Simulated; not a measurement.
Checking a run of the unnamed code on a (101) slab of NbP (cut from a parent of space group no. 109; 24 atoms in the cell). The aim is a self-consistent single point with DFT, PBE, plane waves, PAW files.

This input was run:

Input for a build of the unnamed code from before 0.2:
```yaml
# NbP
crystal:
  lattice:
    - [3.38334800, 0.00000000, 0.00000000]
    - [0.00000000, 12.07855900, 0.00000000]
    - [0.00000000, 0.00000000, 22.84330000]
  atoms:
    - { symbol: Nb, position: [0.50000000, 0.09619400, 0.32996100] }
    - { symbol: Nb, position: [0.00000000, 0.32657900, 0.36515700] }
    - { symbol: Nb, position: [0.00000000, 0.59619400, 0.32996100] }
    - { symbol: Nb, position: [0.50000000, 0.82657900, 0.36515700] }
    - { symbol: Nb, position: [0.50000000, 0.01773200, 0.47073800] }
    - { symbol: Nb, position: [0.00000000, 0.24811600, 0.50593000] }
    - { symbol: Nb, position: [0.00000000, 0.51773200, 0.47073800] }
    - { symbol: Nb, position: [0.50000000, 0.74811600, 0.50593000] }
    - { symbol: Nb, position: [0.50000000, 0.93926900, 0.61151000] }
    - { symbol: Nb, position: [0.00000000, 0.16965300, 0.64670600] }
    - { symbol: Nb, position: [0.00000000, 0.43926900, 0.61151000] }
    - { symbol: Nb, position: [0.50000000, 0.66965300, 0.64670600] }
    - { symbol: P, position: [0.00000000, 0.13333100, 0.41201600] }
    - { symbol: P, position: [0.00000000, 0.94217800, 0.30643600] }
    - { symbol: P, position: [0.50000000, 0.63333100, 0.41201600] }
    - { symbol: P, position: [0.50000000, 0.44217800, 0.30643600] }
    - { symbol: P, position: [0.00000000, 0.05486800, 0.55279200] }
    - { symbol: P, position: [0.00000000, 0.86371500, 0.44720800] }
    - { symbol: P, position: [0.50000000, 0.55486800, 0.55279200] }
    - { symbol: P, position: [0.50000000, 0.36371500, 0.44720800] }
    - { symbol: P, position: [0.00000000, 0.97640500, 0.69356400] }
    - { symbol: P, position: [0.00000000, 0.78525200, 0.58798400] }
    - { symbol: P, position: [0.50000000, 0.47640500, 0.69356400] }
    - { symbol: P, position: [0.50000000, 0.28525200, 0.58798400] }
basis:
  ecutwfc: 145.0
kpoints:
  mp_grid: { grid: [7, 2, 1] }
hamiltonian:
  xc: pbe
  pseudopotentials: { paw: { folder: ./paw }, kind: paw }
scf:
  occupations: { method: fermi_dirac, width: 0.136 }
output:
  forces: true
  eigenvalues: true
  stress: true
```

The program printed (abridged):

```
WARN basis.ecutwfc = 145 eV is below the records' recommended cutoff, and the density's cutoff is lower with it unless basis.ecutrho_ratio is high enough to …
WARN dft: RAYON_NUM_THREADS=1 ignored (pool sized by the plan → 1); use --threads N
scf.n_bands auto-derived: 137 (N_el = 216.0; filled up to band 108; 132 by the electrons, moments and atoms)
Pseudopotentials: kind: paw
Pseudopotential: Nb, paw, valence charge 13
Pseudopotential: P, paw, valence charge 5
Crystal: 24 atoms, lattice volume = 933.514 Å³
Basis set: ecut = 145 eV, 3733 PW (Γ), exchange–correlation on 30×96×180 points (8 copies of the dense FFT grid, shifted against one another)
Bands: 137, of which v1, the nominal top of the filled ones, is band 108 counted from 1 (107 counted from 0)
Symmetry: 4 space group operations
Space group: Cm (ITA 8), of the structure as read, at distance tolerance 9.8e-5 Å
k-points: 8 of 14
Initial density: superposition of atomic densities (neutral atoms: chi_scale 0, normalization atom)
Initial wavefunctions: pseudopotential atomic-orbital guess
Eigensolver: davidson
Functional: x = pbe(κ = 0.804, μ = 0.2195149727645171), c = pbe(β = 0.06672455060314922)
SCF iter   1: F=—  HF=-63603.824476 eV  |F-HF|=—  |Δ(HF+E_count)|=         —  Δρ=1.04e-1  dr2=1.72e2  ethr=3.10e-3  ⟨swp⟩=7.9  Hψ=5004  notcnv=0
all-band conjugate gradients solve this SCF's bands
preconditioner: auto → LDOS
SCF iter   2: F=—  HF=-63573.480416 eV  |F-HF|=—  |Δ(HF+E_count)|=    3.03e1  Δρ=8.64e-2  dr2=1.60e2  ethr=3.10e-3  ⟨swp⟩=7.0  Hψ=3502  notcnv=0  defer=1
   [... lines left out ...]
SCF iter  10: F=—  HF=-63545.705666 eV  |F-HF|=—  |Δ(HF+E_count)|=   9.07e-7  Δρ=1.25e-5  dr2=1.58e-6  ethr=5.64e-9  ⟨swp⟩=2.0  Hψ=1588  notcnv=0
SCF iter  11: F=—  HF=-63545.705667 eV  |F-HF|=—  |Δ(HF+E_count)|=   8.30e-7  Δρ=3.13e-6  dr2=2.48e-7  ethr=7.30e-10  ⟨swp⟩=2.0  Hψ=1956  notcnv=0
SCF iter  12: F=-63545.705667 eV  HF=-63545.705667 eV  |F-HF|=1.29e-8  |Δ(HF+E_count)|=   4.65e-8  Δρ=1.49e-6  dr2=4.81e-8  ethr=4.63e-11  ⟨swp⟩=14.2  Hψ=4622  notcnv=0
SCF 1 converged in 12 iterations: F = -63545.705667 eV  dr2 = 4.81e-8
Free energy (F): -63545.705667 eV
Internal energy: -63544.751070 eV  (E = F + TS)
E sigma→0 (E₀):  -63545.228368 eV
Entropy (-TS):   -0.954597 eV (-39.775 meV/atom)
Fermi energy:    3.540402 eV
--- Forces (eV/Å), atoms counted from 1 ---
  atom   1  Nb     0.00000000    -1.02278002    -0.36734303
  atom   2  Nb     0.00000000     0.62221187    -0.73267635
  atom   3  Nb     0.00000000    -1.02278002    -0.36734303
  atom   4  Nb     0.00000000     0.62221187    -0.73267635
  atom   5  Nb     0.00000000     0.02473213    -0.10036846
  atom   6  Nb     0.00000000     0.02246183    -0.11738467
  atom   7  Nb     0.00000000     0.02473213    -0.10036846
   [... lines left out ...]
  atom  24  P      0.00000000    -0.29988630     0.27440692
--- Stress (GPa, compression-positive) ---
        1.979915       0.000000       0.000000
        0.000000       1.481801       0.710492
        0.000000       0.710492       1.399226
  P = ⅓ Tr σ = 1.6203 GPa (16.203 kbar)
  The stress holds the Pulay correction. Without it, at fixed plane waves, as pw.x and ABINIT print it: P = -86.0775 GPa
```

Q: Can these results be used? Check the input.

A: The run is not sound. The fault is a basis or grid far too coarse for these potentials. Far below the cutoff that the potentials were made for, the basis cannot represent the orbitals near the nuclei, and energies, forces and above all the stress go wrong. To fix it, restore the cutoff that the potentials need and check convergence. The run converged in 12 iterations without an error; against the sound input the free energy rises by 6.77 eV/atom and the largest force goes from 1.657 to 1.349 eV/Å.

An input that runs soundly differs in these lines (not the only fix; some lines may just follow from the change or write a value another way):
```diff
-  ecutwfc: 145.0
+  ecutwfc: 420.0 eV
-  occupations: { method: fermi_dirac, width: 0.136 }
+  occupations: { method: fermi_dirac, width: 0.136 eV }
```

With that input, the run converged in 12 iterations: free energy E − TS (on the zero of these files) -63708.1526 eV; Fermi level (on the code's own zero) 3.52 eV; pressure averaged over the cell with its vacuum -3.96 GPa; largest force (vector length) 1.657 eV/Å (DFT, PBE, plane waves, PAW files).

On the sound input: the starting cell comes from a database of computed structures (which also holds hypothetical and non-ambient phases and stackings), without a prior relaxation at this level. The slab is cut from that crystal, and its faces are unrelaxed. Its lattice was rescaled in the plane by a random factor within 2.5 % of one. Spin polarisation is off. The two faces of this cut differ, and no dipole correction was used. Forces in this geometry exceed 1 eV/Å.
